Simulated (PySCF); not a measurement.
Excitations are Tamm–Dancoff values on a coarser integration grid. The basis has no diffuse functions, so Rydberg states are missing or too high.

Z-matrix (Å, degrees):
```
Si
O 1 1.6326
H 2 0.9585 1 118.63
H 1 1.4742 2 106.18 3 179.32
H 1 1.4810 4 112.72 2 -123.05
Cl 1 2.0553 4 108.64 5 -117.08
```
Charge 0, spin multiplicity 1.

**Question.** Predict the S1 excitation (TDA), T1 excitation (TDA), S1 oscillator strength, HOMO–LUMO gap, HOMO, S1–T1 gap (TDA), total energy and LUMO from PBE0-D4/def2-TZVP run with PySCF.

**Answer.** 
- S1 excitation (TDA) = 7.62 eV
- T1 excitation (TDA) = 7.24 eV
- S1 oscillator strength = 0.002
- HOMO–LUMO gap = 9.06 eV
- HOMO = -8.88 eV
- S1–T1 gap (TDA) = 0.38 eV
- total energy = -22490.79 eV
- LUMO = 0.18 eV
